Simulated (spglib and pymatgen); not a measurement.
The cell below is in an arbitrary setting: basis, origin, orientation and order of atoms are not standard.

```yaml
crystal:
  lattice:
    - [-1.72676, -0.99695, 12.20448]
    - [-1.72676, 2.99084, 0.00000]
    - [-1.72676, 0.99695, -12.20448]
  atoms:
    - { symbol: K, position: [0.99425, 0.73896, 0.95769] }
    - { symbol: K, position: [0.49425, 0.23896, 0.95769] }
    - { symbol: O, position: [0.11029, 0.85500, 0.72562] }
    - { symbol: O, position: [0.61029, 0.35500, 0.72562] }
    - { symbol: O, position: [0.37821, 0.12292, 0.18977] }
    - { symbol: O, position: [0.87821, 0.62292, 0.18977] }
    - { symbol: Tl, position: [0.24425, 0.98896, 0.45769] }
    - { symbol: Tl, position: [0.74425, 0.48896, 0.45769] }
```

Determine the space group and list the independent atoms.

Trigonal, point group -3m, Pearson symbol hR4; the primitive cell holds 4 atoms. Sites, in one of the equivalent choices of origin:

Space group R-3m, hexagonal axes (No. 166); a = 3.454 Å, b = 3.454 Å, c = 18.307 Å, α = 90.00°, β = 90.00°, γ = 120.00°

```csv
atom,site,symmetry,x,y,z
K,3b,-3m,0.0000,0.0000,0.5000
Tl,3a,-3m,0.0000,0.0000,0.0000
O,6c,3m,0.0000,0.0000,0.2679
```

Coordinates from mp-8175 of the Materials Project (computed, not measured). Worked out with spglib and pymatgen to 0.01 Å.
